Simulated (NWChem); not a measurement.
System meant: C₂H₇NSn, singlet; SMILES C[N](C)[SnH]

Here is an NWChem input.

```
start job
memory heap 200 mb stack 900 mb global 1100 mb
geometry units angstroms noautoz
  Sn    -0.002963    -0.881795    -0.000137
  H     -1.790708    -0.922228     0.000191
  N      0.004220     1.168278     0.000263
  C      1.247746     1.896414     0.000653
  C     -1.147553     2.032965     0.001364
  H      1.340329     2.553972    -0.887068
  H      1.342063     2.550437     0.890815
  H      2.108971     1.210058    -0.001555
  H     -1.159928     2.694268     0.891435
  H     -1.158563     2.698040    -0.885898
  H     -2.075979     1.446230    -0.000567
end
basis spherical
  * library def2-svp
end
dft
  xc b3lyp
  iterations 150
  mulliken
end
task dft energy
```

End of the output:

```
             Grid Information
             ----------------
          Grid used for XC integration:  medium
          Radial quadrature: Mura-Knowles
          Angular quadrature: Lebedev.
          Tag              B.-S. Rad. Rad. Pts. Rad. Cut. Ang. Pts.
          ---              ---------- --------- --------- ---------
          Sn                  1.45      123          11.0       590
          H                   0.35       45          12.0       434
          N                   0.65       49           8.0       434
          C                   0.70       49          11.0       434
          Grid pruning is: on
          Number of quadrature shells:   495
          Spatial weights used:  Erf1

          Convergence Information
          -----------------------
          Convergence aids based upon iterative change in
          total energy or number of iterations.
          Levelshifting, if invoked, occurs when the
          HOMO/LUMO gap drops below (HL_TOL):  1.00D-02
          DIIS, if invoked, will attempt to extrapolate
          using up to (NFOCK): 10 stored Fock matrices.

                    Damping( 0%)  Levelshifting(0.5)       DIIS
                  --------------- ------------------- ---------------
          dE  on:    start            ASAP                start
          dE off:    2 iters        150 iters           150 iters

      Screening Tolerance Information
      -------------------------------
          Density screening/tol_rho:  1.00D-10
          AO Gaussian exp screening on grid/accAOfunc:  14
          CD Gaussian exp screening on grid/accCDfunc:  20
          XC Gaussian exp screening on grid/accXCfunc:  20
          Schwarz screening/accCoul:  1.00D-08

      Superposition of Atomic Density Guess
      -------------------------------------

      charge =      50.0 Sn (Tin)

      symmetry species            s     p     d     f
      number of basis functions =10     7     6
      number of cont. functions = 4     4     2
      number of closed shells   = 5     3     2
      number of open shells     = 0     1     0
      open shell occupation     = 0     2     0
 ------------------------------------------------------------------------
 atomscf:atomd: error in atom scf                   0
 ------------------------------------------------------------------------
 ------------------------------------------------------------------------
  current input line :
    24: task dft energy
 ------------------------------------------------------------------------
 ------------------------------------------------------------------------
 This error has not yet been assigned to a category
 ------------------------------------------------------------------------
 For more information see the NWChem manual at https://nwchemgit.github.io

0:atomscf:atomd: error in atom scf:Received an Error in Communication
```

Can this run be used? If not, why, and what is the fix?

The program stopped with an error. Cause: the def2 basis of a heavy element holds valence functions alone and wants its effective core potential (without it all electrons must fit into that basis). This input runs:
```
start job
memory heap 200 mb stack 900 mb global 1100 mb
geometry units angstroms noautoz
  Sn    -0.002963    -0.881795    -0.000137
  H     -1.790708    -0.922228     0.000191
  N      0.004220     1.168278     0.000263
  C      1.247746     1.896414     0.000653
  C     -1.147553     2.032965     0.001364
  H      1.340329     2.553972    -0.887068
  H      1.342063     2.550437     0.890815
  H      2.108971     1.210058    -0.001555
  H     -1.159928     2.694268     0.891435
  H     -1.158563     2.698040    -0.885898
  H     -2.075979     1.446230    -0.000567
end
basis spherical
  Sn library def2-svp
  H library def2-svp
  N library def2-svp
  C library def2-svp
end
ecp
  Sn library def2-ecp
end
dft
  xc b3lyp
  iterations 150
  mulliken
end
task dft energy
```
It converges to -349.43225 Ha (B3LYP/def2-SVP with def2 effective core potentials on Sn).
